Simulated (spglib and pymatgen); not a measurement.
## Pr(NiSn)₂: one structure

```
Pr(NiSn)2
1.0
   -2.21569     2.21569     5.20338
    2.21569    -2.21569     5.20338
    2.21569     2.21569    -5.20338
Pr Ni Sn
1 2 2
Direct
  0.00000   0.00000   0.00000
  0.25000   0.75000   0.50000
  0.75000   0.25000   0.50000
  0.36178   0.36178   0.00000
  0.63822   0.63822   0.00000
```

Task: Compute the reciprocal basis b1, b2, b3 (a_i·b_j = 2π δ_ij).

Result: rows in 1/Å:
```
0.0000  1.4179  0.6038
1.4179  0.0000  0.6038
1.4179  1.4179  0.0000
```

Zone volume 2.428 Å⁻³.

Task: How many irreducible k-points remain of a Γ-centred 12×12×12 mesh, with time reversal?

Result: 163 of 1728.

The structure is the DFT-relaxed one (GGA, GGA+U or r2SCAN) of Materials Project entry mp-567909. Analysis: spglib and pymatgen, 0.01 Å.
